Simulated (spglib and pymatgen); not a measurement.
## MnAl2O4 structure problem

```yaml
crystal:
  lattice:
    - [0.00000, 4.09333, 4.09333]
    - [4.09333, 0.00000, 4.09333]
    - [4.09333, 4.09333, 0.00000]
  atoms:
    - { symbol: Mn, position: [0.25000, 0.25000, 0.25000] }
    - { symbol: Mn, position: [0.00000, 0.00000, 0.00000] }
    - { symbol: Al, position: [0.62500, 0.62500, 0.12500] }
    - { symbol: Al, position: [0.62500, 0.12500, 0.62500] }
    - { symbol: Al, position: [0.62500, 0.62500, 0.62500] }
    - { symbol: Al, position: [0.12500, 0.62500, 0.62500] }
    - { symbol: O, position: [0.39138, 0.39138, 0.39138] }
    - { symbol: O, position: [0.42414, 0.85862, 0.85862] }
    - { symbol: O, position: [0.39138, 0.39138, 0.82586] }
    - { symbol: O, position: [0.85862, 0.42414, 0.85862] }
    - { symbol: O, position: [0.82586, 0.39138, 0.39138] }
    - { symbol: O, position: [0.85862, 0.85862, 0.85862] }
    - { symbol: O, position: [0.39138, 0.82586, 0.39138] }
    - { symbol: O, position: [0.85862, 0.85862, 0.42414] }
```

Question: Compute the reciprocal basis b1, b2, b3 (a_i·b_j = 2π δ_ij).

Answer: rows in 1/Å:
```
-0.7675   0.7675   0.7675
 0.7675  -0.7675   0.7675
 0.7675   0.7675  -0.7675
```

Zone volume 1.808 Å⁻³.

Question: Reduce the Γ-centred 7×7×7 Monkhorst–Pack mesh by symmetry and time reversal: how many points are left?

Answer: 20 of 343.

Structure: Materials Project mp-755882, relaxed with DFT. By spglib and pymatgen, symprec 0.01 Å.
